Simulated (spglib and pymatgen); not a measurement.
Space group Pnma (No. 62); a = 7.526 Å, b = 11.905 Å, c = 11.960 Å, α = 90.00°, β = 90.00°, γ = 90.00°

```json
[
 {"atom": "Ba", "site": "8d", "symmetry": "1", "x": "0.0806", "y": "0.0776", "z": "0.1390"},
 {"atom": "Ba", "site": "4c", "symmetry": ".m.", "x": "0.0939", "y": "0.2500", "z": "0.7634"},
 {"atom": "Al", "site": "8d", "symmetry": "1", "x": "0.0590", "y": "0.1252", "z": "0.4637"},
 {"atom": "As", "site": "8d", "symmetry": "1", "x": "0.1569", "y": "0.5580", "z": "0.3870"},
 {"atom": "As", "site": "4c", "symmetry": ".m.", "x": "0.1891", "y": "0.7500", "z": "0.0277"},
 {"atom": "As", "site": "4c", "symmetry": ".m.", "x": "0.4097", "y": "0.2500", "z": "0.1717"}
]
```

Problem. How many optical modes are there at Γ, of which symmetry, and which show in IR and Raman spectra?

Solution. Point group mmm, 36 atoms in the primitive cell, 108 modes. Γ = 15Ag + 12B1g + 15B2g + 12B3g + 12Au + 15B1u + 12B2u + 15B3u. Acoustic: B1u + B2u + B3u. IR active: 14B1u + 11B2u + 14B3u. Raman active: 15Ag + 12B1g + 15B2g + 12B3g. Silent: 12Au. (Labels as in phonopy's character tables, standard setting.)

The structure is the DFT-relaxed one (GGA, GGA+U or r2SCAN) of Materials Project entry mp-1202519. By spglib and pymatgen, symprec 0.01 Å.
